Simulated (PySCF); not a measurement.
Gas-phase reaction: GeF2 + 5 GeH2F2 = 4 GeHF3 + Ge2H6

Computed with PySCF and rigid-rotor harmonic-oscillator thermochemistry at 1 bar. † marks an energy on the PBE0/def2-TZVP geometry and frequencies; other levels use their own. MP2 and CCSD(T) freeze the core. 6-31G* has spherical d functions here. All species are closed-shell singlets. B3LYP is the form with VWN-RPA correlation. Ge: all electrons, no relativistic terms. GeH2F2, GeHF3: computed as isolated molecules; such fragments, hydroxides, amides, oligomers or adducts are transient or little studied in the gas. MP2 isn't extrapolated to the basis-set limit. CCSD(T) isn't extrapolated to the basis-set limit.

```json
[
 {"level": "B3LYP/6-31G*", "ΔH°(298 K), kJ": "___"},
 {"level": "BLYP/def2-TZVP†", "ΔH°(298 K), kJ": "___"},
 {"level": "CCSD(T)/def2-SVP†", "ΔH°(298 K), kJ": "-102"},
 {"level": "CCSD(T)/def2-TZVPP†", "ΔH°(298 K), kJ": "-113"},
 {"level": "M06-2X/def2-TZVP†", "ΔH°(298 K), kJ": "___"},
 {"level": "MP2/def2-TZVPP†", "ΔH°(298 K), kJ": "-119"},
 {"level": "PBE0/def2-QZVP†", "ΔH°(298 K), kJ": "-90"},
 {"level": "PBE0/def2-SVP†", "ΔH°(298 K), kJ": "___"},
 {"level": "PBE0/def2-TZVP", "ΔH°(298 K), kJ": "-93"},
 {"level": "r2SCAN/def2-TZVP†", "ΔH°(298 K), kJ": "-103"},
 {"level": "LDA/def2-TZVP†", "ΔH°(298 K), kJ": "-117"}
]
```

### Question
Fill in the missing entries.

### Answer

- B3LYP/6-31G*, ΔH°(298 K), kJ: -71
- BLYP/def2-TZVP†, ΔH°(298 K), kJ: -20
- M06-2X/def2-TZVP†, ΔH°(298 K), kJ: -89
- PBE0/def2-SVP†, ΔH°(298 K), kJ: -96
